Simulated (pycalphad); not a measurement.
CALPHAD calculation (pycalphad, COST 507 light-alloy database (1999)), 1 atm. The data set is of 1999 and partly superseded. Phase fractions are per mole of atoms.

Task: Give the equilibrium state of Al-4.36Sn-0.48Zn (at.%) at 567 °C.

Result: 
```
T = 840.00 K, P = 101325 Pa, N = 1 mol of atoms
G = -33818 J/mol, H = 16357 J/mol, S = 59.73 J/(mol K)  (SER reference)
chemical potentials (J/mol): Al -32443, Sn -59745, Zn -70879
phase             fraction      x(Al)      x(Sn)      x(Zn)
FCC_A1              0.9137     0.9943     0.0019     0.0039
LIQUID              0.0863     0.5000     0.4853     0.0147
```

Task: Give the equilibrium state of Al-4.36Sn-0.48Zn (at.%) at 207 °C.

Result: FCC_A1, fraction 0.956, with <0.01 Sn, 0.50 Zn at.%; BCT_A5, fraction 0.044, with 99.17 Sn, 0.07 Zn at.%.

FCC_A1 is fcc; BCT_A5 is bct (Sn).
